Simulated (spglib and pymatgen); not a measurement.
Simulated powder pattern, Cu Kα, λ = 1.54184 Å (kinematic, ideal powder, no thermal factors, no anomalous dispersion; the 14 strongest lines at most, above 1 %, up to 2θ = 90°):

| 2θ (°) | I/Imax (%) |
|---|---|
| 29.02 | 41 |
| 29.36 | 88 |
| 33.09 | 24 |
| 34.03 | 14 |
| 35.96 | 15 |
| 41.16 | 52 |
| 41.42 | 96 |
| 42.09 | 100 |
| 42.59 | 14 |
| 42.83 | 45 |
| 54.55 | 17 |
| 56.82 | 14 |
| 60.91 | 23 |
| 84.64 | 24 |

**Question.** Which structure gives this pattern?
A. SnS, Cmcm (No. 63), a = 3.7494 Å, b = 11.8906 Å, c = 5.7075 Å, α = β = γ = 90.00°
B. Cu6Sn5, C2/c (No. 15), a = 10.9580 Å, b = 7.2986 Å, c = 9.8370 Å, α = γ = 90.00°, β = 98.76°
C. MnO2, P2/m (No. 10), a = 9.2825 Å, b = 2.8559 Å, c = 9.3744 Å, α = γ = 90.00°, β = 91.87°
D. Mn3Sn2, Pnma (No. 62), a = 7.4793 Å, b = 5.4146 Å, c = 8.4455 Å, α = β = γ = 90.00°

**Answer.** D, Mn3Sn2, Pnma (No. 62), a = 7.4793 Å, b = 5.4146 Å, c = 8.4455 Å, α = β = γ = 90.00°

Other candidates: MnO2, DFT-relaxed, Materials Project mp-796336; Cu6Sn5, DFT-relaxed, Materials Project mp-1233; SnS, DFT-relaxed, Materials Project mp-1379.

Structure: Materials Project mp-600428, relaxed with DFT. Worked out with spglib and pymatgen to 0.01 Å.
